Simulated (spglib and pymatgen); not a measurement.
```cif
data_Cd6Ni2Y20
_chemical_formula_sum 'Y20 Cd6 Ni2'
_space_group_name_H-M_alt 'P63/mmc'
_space_group_IT_number 194
_space_group_name_Hall '-P 6c 2c'
_cell_length_a 9.64337
_cell_length_b 9.64337
_cell_length_c 9.76741
_cell_angle_alpha 90.000
_cell_angle_beta 90.000
_cell_angle_gamma 120.000
loop_
_atom_site_label
_atom_site_type_symbol
_atom_site_symmetry_multiplicity
_atom_site_Wyckoff_symbol
_atom_site_fract_x
_atom_site_fract_y
_atom_site_fract_z
_atom_site_occupancy
Y1 Y 2 a 0.00000 0.00000 0.00000 1
Y2 Y 6 h 0.54353 0.08706 0.25000 1
Y3 Y 12 k 0.21009 0.42018 0.06349 1
Cd1 Cd 6 h 0.23237 0.11619 0.25000 1
Ni1 Ni 2 c 0.33333 0.66667 0.25000 1
```

Question: Decompose the zone-centre vibrations into irreducible representations and say which are IR or Raman active.

Answer: Point group 6/mmm, 28 atoms in the primitive cell, 84 modes. Γ = 4A1g + 3A2g + 5B1g + B2g + 5E1g + 8E2g + A1u + 6A2u + 3B1u + 5B2u + 9E1u + 6E2u. Acoustic: A2u + E1u. IR active: 5A2u + 8E1u. Raman active: 4A1g + 5E1g + 8E2g. Silent: 3A2g + 5B1g + B2g + A1u + 3B1u + 5B2u + 6E2u. (Labels as in phonopy's character tables, standard setting.)

Coordinates from mp-1192560 of the Materials Project (computed, not measured). Analysis: spglib and pymatgen, 0.01 Å.
